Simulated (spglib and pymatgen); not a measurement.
Ba2LuSbO6 structure problem

A powder of Ba2LuSbO6 is cubic.

Simulated powder pattern, Co Kα, λ = 1.79026 Å (kinematic, ideal powder, no thermal factors, no anomalous dispersion; the 18 strongest lines at most, above 1 %, up to 2θ = 90°):

| 2θ (°) | I/Imax (%) |
|---|---|
| 21.20 | 1.6 |
| 24.53 | 2.1 |
| 34.97 | 100 |
| 41.26 | 1.6 |
| 50.29 | 28 |
| 62.71 | 39 |
| 73.87 | 18 |
| 84.41 | 19 |

Task: Assign Miller indices and find the cell.

Result: With 1/d² = (h² + k² + l²)/a², the values of sin²θ stand in the ratios 3 : 4 : 8 : 11 : 16 : 24 : 32 : 40. Centring F, a = 8.4270 Å, b = 8.4270 Å, c = 8.4270 Å, α = 90.00°, β = 90.00°, γ = 90.00°. Lines: 21.20° (111), 24.53° (200), 34.97° (220), 41.26° (311), 50.29° (400), 62.71° (422), 73.87° (440), 84.41° (620). The structure behind the pattern has space group Fm-3m (No. 225); the lines alone need not fix it.

The structure is the DFT-relaxed one (GGA, GGA+U or r2SCAN) of Materials Project entry mp-1078185. Analysis: spglib and pymatgen, 0.01 Å.
